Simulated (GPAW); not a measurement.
# 1 ML Co on Mo(001), 3 substrate layers: one coupling from two orders, and a test

Can a spin model with one coupling foretell the energy of a further order of 1 ML Co on Mo(001), 3 substrate layers?

Program: GPAW 26.7.0. Level of theory: PBE; plane waves with GPAW's PAW setups, scalar-relativistic. Results are calculated unless marked as measured.

## (1) Set-up

The cell holds 4 atoms: 3 Mo and 1 Co. Cell: a = 3.147 Å, b = 3.147 Å, c = 18.516 Å, α = 90.0°, β = 90.0°, γ = 90.0°. pseudomorphic film on the substrate's lattice, hard-sphere layer spacings, unrelaxed, 14 A of vacuum. Vacuum lies along c.

## (2) The parallel order

All energies count from this run.

Input file order1.py:

```python
import json
import numpy as np
from ase import Atoms
from ase.parallel import paropen, parprint
from gpaw import GPAW

atoms = Atoms(['Mo', 'Mo', 'Mo', 'Co'],
    cell=[[3.14683, 0.0, 0.0],
         [0.0, 3.14683, 0.0],
         [0.0, 0.0, 18.515954]],
    scaled_positions=[[0.0, 0.0, 0.378052],
         [0.5, 0.5, 0.463029],
         [0.0, 0.0, 0.548005],
         [0.5, 0.5, 0.621948]],
    pbc=True,
    magmoms=[0.0, 0.0, 0.0, 2.0])
atoms.calc = GPAW(mode={'name': 'pw', 'ecut': 500},
    xc='PBE',
    kpts={'size': (10, 10, 1), 'gamma': True},
    occupations={'name': 'fermi-dirac', 'width': 0.05},
    convergence={'density': 1e-05, 'energy': 1e-05},
    maxiter=250,
    symmetry={'tolerance': 1e-4},
    txt='order1.txt')
e = atoms.get_potential_energy(force_consistent=True)
res = {'free_energy': e, 'energy_sigma0': atoms.get_potential_energy(), 'fermi_energy': atoms.calc.get_fermi_level()}
res['moments'] = atoms.get_magnetic_moments().tolist()
res['total'] = atoms.get_magnetic_moment()
parprint('site moments (muB):', np.round(res['moments'], 3))
parprint(f"total moment: {res['total']:.3f} muB")
parprint(f'free energy: {e:.6f} eV')
atoms.calc.write('order1.gpw')
with paropen('results.json', 'w') as f:
    json.dump(res, f)
```

Command:

```sh
$ OMP_NUM_THREADS=1 mpirun -n 4 gpaw python order1.py > order1.log
```

The program printed:

```text
site moments (muB): [-0.15  -0.028  0.133  1.444]
total moment: 1.434 muB
free energy: -38.014037 eV

--- order1.txt ---
Input parameters:
  mode=PW(ecut=500),
  convergence={'density': 1e-05, 'energy': 1e-05},
  kpts=MonkhorstPack(size=(10, 10, 1), gamma=True),
  maxiter=250,
  occupations=Occupations(name='fermi-dirac', width=0.05),
  symmetry=Symmetry(tolerance=0.0001),
  xc=XC(name='PBE')

[...]
|         22 |         0.022 |     1.000 |         0.530 |     1.000 |
[...]
|         31 |         3.566 |     0.000 |         3.654 |     0.000 |
|         32 |         3.734 |     0.000 |         3.754 |     0.000 |
|         33 |         3.734 |     0.000 |         3.754 |     0.000 |
|        ... |               |           |               |           |
|         35 |         4.646 |     0.000 |         4.757 |     0.000 |

No gap
No difference between direct/indirect transitions

[key lines of the parts left out:]
Free energy:     -38.014037
Converged in 31 steps
dipole moment: (-23.488687, -23.488687, -0.039339)  # |e|*Ang
Fermi level: 1.368
```

Elapsed: 1.8 min, on 4 MPI ranks of Arm Neoverse V1, shared host; peak memory 1.1 GiB.

Spin moment in the augmentation sphere by atom:

```tsv
atom	spin moment in the augmentation sphere (μB)
Mo1	-0.15
Mo2	-0.03
Mo3	0.13
Co4	1.44
```

This step gave:

```yaml
magnetization: 1.434 μB
final_state: ferromagnetic
```

After 31 cycles the largest moment stands at 1.44 μB.

## (3) The orders used for the fit

The other orders were run with the same settings, on meshes that hold the same points. Free energies (smearing 0.05 eV, its entropy term included) are divided by the number of Co atoms; q is in fractions of the reciprocal vectors of the first run's cell.

```tsv
order	atoms	mesh	free energy (eV)	eV per Co	largest moment (μB)
F +	4	10×10×1	-38.0140	-38.0140	1.44
AF q=(1/2,1/2,0) +-	8	5×10×1	-76.1530	-38.0765	1.60
```

## (4) Counting neighbours

With E = −Σ J e_i·e_j over ordered pairs of unit vectors, turning a neighbour from parallel to opposed costs 2J a Co atom. So an order lies 2 Σ n J over the parallel one, n being the opposed neighbours in each shell.

```tsv
shell	distance (Å)	neighbours	opposed in AF q=(1/2,1/2,0) +-	opposed in AF q=(0,1/2,0) +-
J1	3.15	4	4	2
J2	4.45	4	0	4
```

Only J1 is kept.

## (5) Solving

```
2 × 4 × J1 = -62.46 meV    (AF q=(1/2,1/2,0) +-)
J1 = -7.81 meV
```

## (6) The test

The couplings now give the orders that were left out:

```
2 × 2 × (-7.81) = -31.24 meV    (AF q=(0,1/2,0) +-)
```

The runs themselves:

```tsv
order	atoms	mesh	free energy (eV)	eV per Co	largest moment (μB)	over the parallel order (meV)	foretold (meV)
AF q=(0,1/2,0) +-	8	10×5×1	-76.0200	-38.0100	1.40	+4.03	-31.24
```

## (7) One more shell

The miss asks for the next shell, which takes one more order into the fit and leaves none for a test.

```
2 × 4 × J1 = -62.46 meV    (AF q=(1/2,1/2,0) +-)
2 × 2 × J1 + 2 × 4 × J2 = +4.03 meV    (AF q=(0,1/2,0) +-)
J1 = -7.81 meV
J2 = +4.41 meV
```

## (8) What came out

| Property | Result |
| --- | --- |
| J1 (Co–Co at 3.15 Å) | -7.81 meV |
| largest miss on the orders left out | 35 meV |
| J1 with 2 shells | -7.81 meV |
| J2 with 2 shells | 4.41 meV |

In words: The model misses the order left out by 35 meV, 53 % of the span of the orders, so it fails: these couplings alone don't describe the crystal. With the next shell added the couplings are J1 = -7.81 and J2 = +4.41 meV, untested. The first dropped shell that the test feels is J2 at 4.45 Å. The site moments spread by 12 % over the orders, so moments are not rigid and part of the miss lies outside a spin model. In a metal couplings reach far, and the mesh was not tested. The couplings are effective ones: further shells with opposed neighbours are folded into them or show in the miss. No mean-field temperature is given: it needs a model that holds, an unfrustrated order and couplings in all three dimensions.

[Logs and program files are shortened in this print: banners, set-up blocks, solver, clock and traceback lines can be left out without a mark of their own.]

[Logs are printed without paths, hosts, clocks, repeated set-up lines and the standing remarks that a program may print on its own settings, such as how far it seeks lower states.]

[Hosts, paths, dates, database ids (printed as entryN), source tags and the programs' standing remarks are cut or masked in the printed files.]

[Where a cell is said to come from a database of computed structures, the database is the Materials Project.]
